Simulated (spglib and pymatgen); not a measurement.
```cif
data_Fe2Nb2O8
_chemical_formula_sum 'Nb2 Fe2 O8'
_space_group_name_H-M_alt 'Pnc2'
_space_group_IT_number 30
_space_group_name_Hall 'P 2 -2bc'
_cell_length_a 5.04594
_cell_length_b 4.73260
_cell_length_c 5.71767
_cell_angle_alpha 90.000
_cell_angle_beta 90.000
_cell_angle_gamma 90.000
loop_
_atom_site_label
_atom_site_type_symbol
_atom_site_symmetry_multiplicity
_atom_site_Wyckoff_symbol
_atom_site_fract_x
_atom_site_fract_y
_atom_site_fract_z
_atom_site_occupancy
Nb1 Nb 2 b 0.50000 0.50000 0.18650 1
Fe1 Fe 2 a 0.00000 0.00000 0.33320 1
O1 O 4 c 0.17860 0.27550 0.10810 1
O2 O 4 c 0.66880 0.22770 0.38210 1
```

Task: List the strongest reflections for Cu Kα radiation (λ = 1.54184 Å).

Result: Simulated powder pattern, Cu Kα, λ = 1.54184 Å (kinematic, ideal powder, no thermal factors, no anomalous dispersion; the 30 strongest lines at most, above 1 %, up to 2θ = 90°):

| 2θ (°) | d (Å) | I/Imax (%) | hkl |
|---|---|---|---|
| 17.58 | 5.046 | 7.2 | (100) |
| 24.42 | 3.646 | 32 | (011) |
| 30.24 | 2.955 | 100 | (111) |
| 31.29 | 2.859 | 9.4 | (002) |
| 35.58 | 2.523 | 12 | (200) |
| 36.11 | 2.487 | 16 | (102) |
| 38.03 | 2.366 | 6.1 | (020) |
| 40.52 | 2.226 | 3.2 | (210) |
| 40.99 | 2.202 | 7.0 | (112) |
| 43.63 | 2.075 | 10 | (211) |
| 48.10 | 1.892 | 7.5 | (202) |
| 50.04 | 1.823 | 7.1 | (022) |
| 51.71 | 1.768 | 14 | (013) |
| 53.06 | 1.726 | 18 | (220) |
| 53.44 | 1.714 | 23 | (122) |
| 55.04 | 1.668 | 2.3 | (113) |
| 60.63 | 1.527 | 14 | (311) |
| 62.90 | 1.478 | 5.4 | (222) |
| 63.94 | 1.456 | 12 | (131) |
| 64.25 | 1.450 | 8.7 | (302) |
| 64.34 | 1.448 | 13 | (213) |
| 68.19 | 1.375 | 5.7 | (104) |
| 72.59 | 1.302 | 2.9 | (231) |
| 77.17 | 1.236 | 2.4 | (322) |
| 78.75 | 1.215 | 3.1 | (033) |
| 80.83 | 1.189 | 6.0 | (124) |
| 81.32 | 1.183 | 2.7 | (040) |
| 86.22 | 1.128 | 4.0 | (331) |
| 87.66 | 1.113 | 3.5 | (420) |
| 89.52 | 1.095 | 5.7 | (233) |

Coordinates from mp-1220416 of the Materials Project (computed, not measured). By spglib and pymatgen, symprec 0.01 Å.
